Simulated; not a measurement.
# TiC: a form to analyse

Space group P-6m2 (No. 187); a = b = 3.0322 Å, c = 2.6629 Å, α = β = 90.00°, γ = 120.00°

| atom | site | symmetry | x | y | z |
|---|---|---|---|---|---|
| Ti | 1a | -6m2 | 0.0000 | 0.0000 | 0.0000 |
| C | 1f | -6m2 | 0.6667 | 0.3333 | 0.5000 |

Q: List the strongest reflections for Cu Kα radiation (λ = 1.54184 Å).

A: Simulated powder pattern, Cu Kα, λ = 1.54184 Å (kinematic, ideal powder, no thermal factors, no anomalous dispersion; the 30 strongest lines at most, above 1 %, up to 2θ = 90°):

```json
[
 {"2θ (°)": "33.66", "d (Å)": "2.663", "I/Imax (%)": "25", "hkl": "(0001)"},
 {"2θ (°)": "34.14", "d (Å)": "2.626", "I/Imax (%)": "99", "hkl": "(1 0 -1 0)"},
 {"2θ (°)": "48.70", "d (Å)": "1.870", "I/Imax (%)": "100", "hkl": "(1 0 -1 1)"},
 {"2θ (°)": "61.13", "d (Å)": "1.516", "I/Imax (%)": "26", "hkl": "(1 1 -2 0)"},
 {"2θ (°)": "70.76", "d (Å)": "1.331", "I/Imax (%)": "5.4", "hkl": "(0002)"},
 {"2θ (°)": "71.62", "d (Å)": "1.318", "I/Imax (%)": "15", "hkl": "(1 1 -2 1)"},
 {"2θ (°)": "71.91", "d (Å)": "1.313", "I/Imax (%)": "9.3", "hkl": "(2 0 -2 0)"},
 {"2θ (°)": "80.96", "d (Å)": "1.188", "I/Imax (%)": "13", "hkl": "(1 0 -1 2)"},
 {"2θ (°)": "81.79", "d (Å)": "1.178", "I/Imax (%)": "18", "hkl": "(2 0 -2 1)"}
]
```

The structure was relaxed: HSE06, not spin-polarised, no dispersion term. The cell is a decorated prototype, which may or may not be a known phase. Analysis: spglib and pymatgen, 0.01 Å.
